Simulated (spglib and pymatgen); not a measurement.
Simulated powder pattern, Cu Kα1, λ = 1.54056 Å (kinematic, ideal powder, no thermal factors, no anomalous dispersion; the 14 strongest lines at most, above 1 %, up to 2θ = 90°):

```
2θ (°)  I/Imax (%)
------  ----------
23.42           89
25.67           19
28.81           28
29.09           41
30.42          100
32.48           94
40.13           72
42.34           35
44.58           20
44.80           45
44.87           41
44.94           20
51.16           23
65.28           27
```

Question: To which candidate does the pattern belong?
(A) YbHo2Se4, Pnma (No. 62), a = 13.4815 Å, b = 4.0425 Å, c = 13.7771 Å, α = β = γ = 90.00°
(B) LaYbSe3, Cmcm (No. 63), a = 4.2044 Å, b = 14.5615 Å, c = 9.3007 Å, α = β = γ = 90.00°
(C) YbSmSe3, Cmcm (No. 63), a = 4.0740 Å, b = 14.4350 Å, c = 9.2606 Å, α = β = γ = 90.00°
(D) YbNdSe3, Cmcm (No. 63), a = 4.1175 Å, b = 14.4934 Å, c = 9.2870 Å, α = β = γ = 90.00°

Answer: A, YbHo2Se4, Pnma (No. 62), a = 13.4815 Å, b = 4.0425 Å, c = 13.7771 Å, α = β = γ = 90.00°

Other candidates: LaYbSe3, DFT-relaxed, Materials Project mp-11784; YbNdSe3, DFT-relaxed, Materials Project mp-11787; YbSmSe3, DFT-relaxed, Materials Project mp-11788.

Structure: Materials Project mp-1194224, relaxed with DFT. By spglib and pymatgen, symprec 0.01 Å.
